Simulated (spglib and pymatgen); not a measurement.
## CsKNa2Li12(SiO4)4: one structure

Space group I4/m (No. 87); a = b = 11.1405 Å, c = 6.4312 Å, α = β = γ = 90.00°

```
atom  site  symmetry       x       y       z
----  ----  --------  ------  ------  ------
K       2b     4/m..  0.0000  0.0000  0.5000
Cs      2a     4/m..  0.0000  0.0000  0.0000
Na      4d      -4..  0.0000  0.5000  0.2500
Li      8h       m..  0.0736  0.2900  0.0000
Li     16i         1  0.2415  0.1127  0.2591
Si      8h       m..  0.4215  0.2145  0.0000
O      16i         1  0.0939  0.2053  0.2847
O       8h       m..  0.1620  0.4385  0.0000
O       8h       m..  0.3272  0.1000  0.0000
```

Primitive lattice vectors (Å):
```
-5.5703   5.5703   3.2156
 5.5703  -5.5703   3.2156
 5.5703   5.5703  -3.2156
```

Question: Give the reciprocal lattice vectors (with 2π) and the volume of the Brillouin zone.

Answer: rows in 1/Å:
```
0.0000  0.5640  0.9770
0.5640  0.0000  0.9770
0.5640  0.5640  0.0000
```

Zone volume 0.6215 Å⁻³.

Question: Reduce the Γ-centred 8×8×8 Monkhorst–Pack mesh by symmetry and time reversal: how many points are left?

Answer: 78 of 512.

Coordinates from mp-17718 of the Materials Project (computed, not measured). (spglib and pymatgen; tolerance 0.01 Å.)
